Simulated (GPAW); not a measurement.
**Magnetic state of GdBRh3 from several starts**

Aim: find out whether GdBRh3 carries moments, and which collinear order costs least.

Calculated with GPAW 26.7.0; PBE with U = 6 eV on Gd f; plane waves with GPAW's PAW setups, scalar-relativistic.

## 1. Set-up

It takes space group Pm-3m (No. 221, cubic). Conventional cell: a = 4.183 Å, b = 4.183 Å, c = 4.183 Å, α = 90.00°, β = 90.00°, γ = 90.00°. Gd has 12 Rh at 2.96 Å and 8 B at 3.62 Å nearest. Nearest to B lie 6 Rh at 2.09 Å and 8 Gd at 3.62 Å. Rh has 2 B at 2.09 Å and 8 Rh at 2.96 Å and 4 Gd at 2.96 Å nearest. Farther neighbours are not listed.

## 2. Order 1, typed as ferro +

Parallel moments need no larger cell; this start tests for a ferromagnetic state only. A Hubbard term is added for the open shell, at a value in common use.

Input file order1.py:

```python
import json
import numpy as np
from ase import Atoms
from ase.parallel import paropen, parprint
from gpaw import GPAW

atoms = Atoms(['Gd', 'B', 'Rh', 'Rh', 'Rh'],
    cell=[[4.183, 0.0, 0.0],
         [0.0, 4.183, 0.0],
         [0.0, 0.0, 4.183]],
    scaled_positions=[[0.0, 0.0, 0.0],
         [0.5, 0.5, 0.5],
         [0.0, 0.5, 0.5],
         [0.5, 0.0, 0.5],
         [0.5, 0.5, 0.0]],
    pbc=True,
    magmoms=[7.0, 0.0, 0.0, 0.0, 0.0])
atoms.calc = GPAW(mode={'name': 'pw', 'ecut': 700},
    xc='PBE',
    kpts={'size': (8, 8, 8), 'gamma': True},
    occupations={'name': 'fermi-dirac', 'width': 0.05},
    convergence={'density': 1e-05, 'energy': 1e-05},
    maxiter=200,
    setups={'Gd': ':f,6.0'},
    symmetry={'tolerance': 1e-4},
    txt='order1.txt')
e = atoms.get_potential_energy(force_consistent=True)
res = {'free_energy': e, 'energy_sigma0': atoms.get_potential_energy(), 'fermi_energy': atoms.calc.get_fermi_level()}
res['moments'] = atoms.get_magnetic_moments().tolist()
res['total'] = atoms.get_magnetic_moment()
parprint('site moments (muB):', np.round(res['moments'], 3))
parprint(f"total moment: {res['total']:.3f} muB")
parprint(f'free energy: {e:.6f} eV')
atoms.calc.write('order1.gpw')
with paropen('results.json', 'w') as f:
    json.dump(res, f)
```

The run is started by

```console
OMP_NUM_THREADS=1 mpirun -n 4 gpaw python order1.py > order1.log
```

Log:

```text
site moments (muB): [ 6.952e+00  1.000e-03 -1.000e-01 -1.000e-01 -1.000e-01]
total moment: 6.859 muB
free energy: -45.867664 eV

--- order1.txt ---
Input parameters:
  mode=PW(ecut=700),
  convergence={'density': 1e-05, 'energy': 1e-05},
  kpts=MonkhorstPack(size=(8, 8, 8), gamma=True),
  maxiter=200,
  occupations=Occupations(name='fermi-dirac', width=0.05),
  setups={'Gd': ':f,6.0'},
  symmetry=Symmetry(tolerance=0.0001),
  xc=XC(name='PBE')

Diagonalizing LCAO Hamiltonian
Converting LCAO to pw mode
    .---------.
   /|         |
  / |         |
 *  |         |
 |Rh|  B      |
 |  .---------.
 | /  Rh     /
 |/    Rh   /
 Gd--------*

Atoms  # Å, Bohr magnetons
|   | symbol |        x |        y |        z |    initial magnetic moments |
|---|--------|----------|----------|----------|-----------------------------|
| 0 |     Gd | 0.000000 | 0.000000 | 0.000000 | ( 0.0000,  0.0000,  7.0000) |
| 1 |      B | 2.091500 | 2.091500 | 2.091500 | ( 0.0000,  0.0000,  0.0000) |
| 2 |     Rh | 0.000000 | 2.091500 | 2.091500 | ( 0.0000,  0.0000,  0.0000) |
| 3 |     Rh | 2.091500 | 0.000000 | 2.091500 | ( 0.0000,  0.0000,  0.0000) |
| 4 |     Rh | 2.091500 | 2.091500 | 0.000000 | ( 0.0000,  0.0000,  0.0000) |

Unit cell  # Å
| periodic |        x |        y |        z |  lengths |    angles |
|----------|----------|----------|----------|----------|-----------|
|      yes | 4.183000 | 0.000000 | 0.000000 | 4.183000 | 90.000000 |
|      yes | 0.000000 | 4.183000 | 0.000000 | 4.183000 | 90.000000 |
|      yes | 0.000000 | 0.000000 | 4.183000 | 4.183000 | 90.000000 |

Number of symmetries: 48

BZ-sampling:
  Number of BZ points: 512
  Number of IBZ points: 35

  Monkhorst-Pack size: [8, 8, 8]
  Monkhorst-Pack shift: [0.0625, 0.0625, 0.0625]

K-points  # in reciprocal-cell coordinates
|     |                                coordinates |     weight |
|-----|--------------------------------------------|------------|
|   0 | (  0.00000000,   0.00000000,   0.00000000) | 0.00195312 |
|   1 | (  0.12500000,   0.00000000,   0.00000000) | 0.01171875 |
|   2 | (  0.12500000,   0.12500000,   0.00000000) | 0.02343750 |
|   3 | (  0.12500000,   0.12500000,   0.12500000) | 0.01562500 |
|   4 | (  0.25000000,   0.00000000,   0.00000000) | 0.01171875 |
|   5 | (  0.25000000,   0.12500000,   0.00000000) | 0.04687500 |
|   6 | (  0.25000000,   0.12500000,   0.12500000) | 0.04687500 |
|   7 | (  0.25000000,   0.25000000,   0.00000000) | 0.02343750 |
|   8 | (  0.25000000,   0.25000000,   0.12500000) | 0.04687500 |
|   9 | (  0.25000000,   0.25000000,   0.25000000) | 0.01562500 |
| ... |                                            |            |
|  34 | (  0.50000000,   0.50000000,   0.50000000) | 0.00195312 |

Plane wave coefficients: 3112
Cutoff: 700.0 eV

Spin-components: 2 (collinear spins)
Bands:           48
Projectors:      31
Spin-degeneracy: 1
Datatype:        complex128

Parallelization:
  kpt:    4
  domain: 1
  band:   1

Density:
  Valence electrons: 66.0
  Components: 2
  Grid points: [27 27 27]
  Charge: 0.0  # |e|

Potential:
  Grid points: [27 27 27]

species:
  Gd:
    name:    Gadolinium
    Z:       64.0
    valence: 18
    core:    46
    charge:  0.0  # [|e|]
    Hubbard: {U: 6.0,  # eV
              l: 3,
              scale: True}
    compensation charges:
      type: gauss
      rc: 0.35  # [Å]
      lmax: 2
    cutoffs:
      filter: 1.17  # [Å]
      core: 1.83  # [Å]
    projectors
    | kind |    occ | energy [eV] | rcut [Å] |
    |------|--------|-------------|----------|
    |   5s |  2.000 |     -49.740 |    1.164 |
    |   6s |  2.000 |      -4.126 |    1.164 |
    |   5p |  6.000 |     -27.264 |    1.164 |
    |   6p |  0.000 |      -1.333 |    1.164 |
    |   5d |  1.000 |      -2.532 |    1.164 |
    |   4f |  7.000 |      -8.689 |    1.164 |
    |    d |        |      24.679 |    1.164 |
    |    f |        |      18.522 |    1.164 |

    Using partial waves for Gd as LCAO basis

  B:
    name:    Boron
    Z:       5.0
    valence: 3
    core:    2
    charge:  0.0  # [|e|]
    compensation charges:
      type: gauss
      rc: 0.20  # [Å]
      lmax: 2
    cutoffs:
      filter: 1.14  # [Å]
      core: 1.38  # [Å]
    projectors
    | kind |    occ | energy [eV] | rcut [Å] |
    |------|--------|-------------|----------|
    |   2s |  2.000 |      -9.443 |    0.635 |
    |   2p |  1.000 |      -3.606 |    0.635 |
    |    s |        |      17.768 |    0.635 |
    |    p |        |      23.605 |    0.635 |
    |    d |        |       0.000 |    0.635 |

    Using partial waves for B as LCAO basis

  Rh:
    name:    Rhodium
    Z:       45.0
    valence: 15
    core:    30
    charge:  0.0  # [|e|]
    compensation charges:
      type: gauss
      rc: 0.38  # [Å]
      lmax: 2
    cutoffs:
      filter: 2.48  # [Å]
      core: 2.35  # [Å]
    projectors
    | kind |    occ | energy [eV] | rcut [Å] |
    |------|--------|-------------|----------|
    |   5s |  1.000 |      -4.297 |    1.270 |
    |   4p |  6.000 |     -50.429 |    1.381 |
    |   5p |  0.000 |      -0.852 |    1.381 |
    |   4d |  8.000 |      -5.942 |    1.244 |
    |    s |        |      22.915 |    1.270 |
    |    d |        |      21.270 |    1.244 |

    Using partial waves for Rh as LCAO basis

Reference energy: -697775.004493  # eV

eigensolver:
  PPCG
  Converge bands: occupied
  niter=2

density mixing:
  MSR1-Mixer
  Pratt-step length: 0.05
  Maximum mixing coefficient: 0.75
  Old densities: 10
  SVD Regularization: 0.005
  Good broyden scale: 1.0
  Trust region scale: 1.0
  Backstep threshold: 4.0
  History deletion threshold: 6.0
  Fourier metric: weight=20.0, sigma=0.015

occupation numbers:
  Fermi-Dirac:
    width: 0.0500  # eV

poisson solver:
  ecut: 5600.0  # eV

xc functional:
  name: PBE with 2 nearest neighbor stencil

convergence criteria:
- Maximum integral of absolute [dens]ity change: 1e-05 electrons / valence electron
- Maximum [total energy] change in last 3 cyles: 1e-05 eV / valence electron
- Maximum integral of absolute [eigenst]ate change: 4e-08 eV^2 / valence electron
maximum number of iterations: 200

SCF iterations
|iter     |      energy | eigst |  dens |  magmom |
|---------|-------------|-------|-------|---------|
|iter:   1|       0s |  -54.409801 | +0.68 |       |  +6.9957|
|iter:   2|       2s |  -49.789258 | -0.69 | -0.86 |  +6.9053|
|iter:   3|       5s |  -48.324453 | -1.40 | -1.02 |  +6.9176|
|iter:   4|       8s |  -46.409395 | -0.95 | -1.11 |  +6.9424|
|iter:   5|      11s |  -45.929879 | -1.26 | -1.38 |  +6.9763|
|iter:   6|      14s |  -45.834364 | -1.72 | -1.61 |  +7.0435|
|iter:   7|      16s |  -45.860395 | -2.07 | -1.94 |  +7.0440|
|iter:   8|      19s |  -45.857688 | -3.54 | -2.24 |  +6.9914|
|iter:   9|      22s |  -45.854024 | -3.76 | -2.42 |  +6.9259|
|iter:  10|      25s |  -45.852915 | -4.41 | -2.74 |  +6.9052|
|iter:  11|      28s |  -45.851674 | -4.09 | -2.86 |  +6.8743|
|iter:  12|      31s |  -45.851586 | -4.35 | -3.10 |  +6.8599|
|iter:  13|      34s |  -45.851612c| -5.67 | -3.56 |  +6.8629|
|iter:  14|      36s |  -45.851627c| -6.18 | -3.77 |  +6.8634|
|iter:  15|      39s |  -45.851635c| -6.94 | -4.28 |  +6.8624|
|iter:  16|      42s |  -45.851646c| -6.98 | -4.59 |  +6.8602|
|iter:  17|      44s |  -45.851650c| -7.59c| -4.68 |  +6.8589|
|iter:  18|      46s |  -45.851650c| -7.95c| -5.14c|  +6.8588|

Converged in 18 steps
Energy contributions relative to reference atoms: (reference = -697775.004493)

Energy contributions:
  Kinetic:          49.245227
  Coulomb:         -49.094386
  Zero:             -0.837856
  External:          0.000000
  Xc:              -45.148620
  Entropy:          -0.032028
  Spinorbit:         0.000000
  ----------------------------
  Free energy:     -45.867664
  Extrapolated:    -45.851650

dipole moment: (-35.931430, -35.931430, -35.931430)  # |e|*Ang

Total magnetic moment: (0.000000, 0.000000, 6.858756)

Local magnetic moments
|        x |        y |         z |
|----------|----------|-----------|
| 0.000000 | 0.000000 |  6.952452 |  # Gd   0
| 0.000000 | 0.000000 |  0.001090 |  # B    1
| 0.000000 | 0.000000 | -0.100034 |  # Rh   2
| 0.000000 | 0.000000 | -0.100034 |  # Rh   3
| 0.000000 | 0.000000 | -0.100034 |  # Rh   4

Fermi level: 11.106
Eigenvalues  # (at kpt = [0.000, 0.000, 0.000])
| band index |      eig [eV] | occ [0-1] |      eig [eV] | occ [0-1] |
|------------|---------------|-----------|---------------|-----------|
|          0 |       -35.209 |     1.000 |       -35.293 |     1.000 |
|        ... |               |           |               |           |
|         24 |         6.802 |     1.000 |         9.861 |     1.000 |
|         25 |         6.802 |     1.000 |        10.496 |     1.000 |
|         26 |         6.802 |     1.000 |        10.496 |     1.000 |
|         27 |         9.312 |     1.000 |        10.496 |     1.000 |
|         28 |         9.312 |     1.000 |        11.328 |     0.012 |
|         29 |         9.312 |     1.000 |        11.335 |     0.010 |
|         30 |         9.916 |     1.000 |        11.335 |     0.010 |
|         31 |         9.916 |     1.000 |        11.335 |     0.010 |
|         32 |        10.491 |     1.000 |        15.177 |     0.000 |
|         33 |        10.491 |     1.000 |        15.177 |     0.000 |
|         34 |        10.491 |     1.000 |        15.551 |     0.000 |
|         35 |        11.422 |     0.002 |        15.551 |     0.000 |
|         36 |        11.431 |     0.002 |        15.551 |     0.000 |
|         37 |        11.431 |     0.002 |        15.703 |     0.000 |
|         38 |        11.431 |     0.002 |        15.769 |     0.000 |
|        ... |               |           |               |           |
|         47 |        19.468 |     0.000 |        19.591 |     0.000 |

No gap
No difference between direct/indirect transitions
```

It took 55 s on 4 MPI ranks of Intel Xeon 6975P-C (Granite Rapids), shared host; peak memory 1.2 GiB; 3.7 min of CPU time.

Spin moment in the augmentation sphere by atom:

| atom | spin moment in the augmentation sphere (μB) |
| --- | --- |
| Gd1 | 6.95 |
| B2 | 0.00 |
| Rh3 | -0.10 |
| Rh4 | -0.10 |
| Rh5 | -0.10 |

Numbers from this step:

```yaml
magnetization: 6.859 μB
final_state: ferromagnetic
```

After 18 cycles the largest moment stands at 6.95 μB.

(Continued in part 2 of 2.)

[Logs and program files are shortened in this print: banners, set-up blocks, solver, clock and traceback lines can be left out without a mark of their own.]

[Logs are printed without paths, hosts, clocks, repeated set-up lines and the standing remarks that a program may print on its own settings, such as how far it seeks lower states.]

[Hosts, paths, dates, database ids (printed as entryN), source tags and the programs' standing remarks are cut or masked in the printed files.]

[Where a cell is said to come from a database of computed structures, the database is the Materials Project.]
